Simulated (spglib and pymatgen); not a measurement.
Film: Ba3Ta2ZnO9, P-3m1 (No. 164), a = b = 5.8522 Å, c = 7.1850 Å, α = β = 90.00°, γ = 120.00°.

Substrate: Ge, Fd-3m, origin choice 1 (No. 227), a = b = c = 5.6749 Å, α = β = γ = 90.00°; face (111).

Problem. Find a small coincidence cell for low-index faces of Ba3Ta2ZnO9 on Ge (111), and its misfit.

Solution. Several could match; the one computed here: lattice matching after Zur and McGill, cells up to 250 Å², about 3 % in length and 1 % in angle, strain as put on the film; geometry alone, chemistry at the interface ignored.

```tsv
film face	film meshes	substrate meshes	area (Å²)	side 1 (Å)	side 2 (Å)	angle (°)	strain 1 (%)	strain 2 (%)
(001)	4	9	125.5	12.04	12.04	60.0	+2.9	+2.9
(100)	none	–	–	–	–	–	–	–
(110)	none	–	–	–	–	–	–	–
(012)	none	–	–	–	–	–	–	–
```

Ge: Structure: Materials Project mp-32, relaxed with DFT.

Structure: Materials Project mp-1214475, relaxed with DFT. By spglib and pymatgen, symprec 0.01 Å.
